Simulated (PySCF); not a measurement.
Gas-phase reaction: GaF3 + 2 GaH3 → 3 GaF + 3 H2

Method: PySCF energies (xtb for GFN2) plus ideal-gas RRHO corrections (1 bar). † marks an energy on the PBE0/def2-TZVP geometry and frequencies; other levels use their own. MP2 and CCSD(T) freeze the core. 6-31G* has spherical d functions here. All species are closed-shell singlets. B3LYP is the form with VWN-RPA correlation. Ga: all electrons, no relativistic terms. GaH3: computed as isolated molecules; such fragments, hydroxides, amides, oligomers or adducts are transient or little studied in the gas. MP2 isn't extrapolated to the basis-set limit. CCSD(T) isn't extrapolated to the basis-set limit.

```json
[
 {"level": "B3LYP/6-31G*", "ΔH°(298 K), kJ": "-160"},
 {"level": "B3LYP/def2-TZVP†", "ΔH°(298 K), kJ": "(withheld)"},
 {"level": "CCSD(T)/def2-TZVPP†", "ΔH°(298 K), kJ": "-41"},
 {"level": "GFN2-xTB", "ΔH°(298 K), kJ": "-422"},
 {"level": "HF/6-31G*", "ΔH°(298 K), kJ": "-25"},
 {"level": "M06-2X/def2-TZVP†", "ΔH°(298 K), kJ": "(withheld)"},
 {"level": "MP2/def2-TZVPP†", "ΔH°(298 K), kJ": "-26"},
 {"level": "PBE/def2-SVP", "ΔH°(298 K), kJ": "(withheld)"},
 {"level": "PBE0/def2-SVP†", "ΔH°(298 K), kJ": "-34"},
 {"level": "r2SCAN/def2-TZVP†", "ΔH°(298 K), kJ": "(withheld)"},
 {"level": "LDA/def2-TZVP†", "ΔH°(298 K), kJ": "-27"}
]
```

What belongs in the gaps?


- B3LYP/def2-TZVP†, ΔH°(298 K), kJ: -147
- M06-2X/def2-TZVP†, ΔH°(298 K), kJ: -94
- PBE/def2-SVP, ΔH°(298 K), kJ: -86
- r2SCAN/def2-TZVP†, ΔH°(298 K), kJ: -54
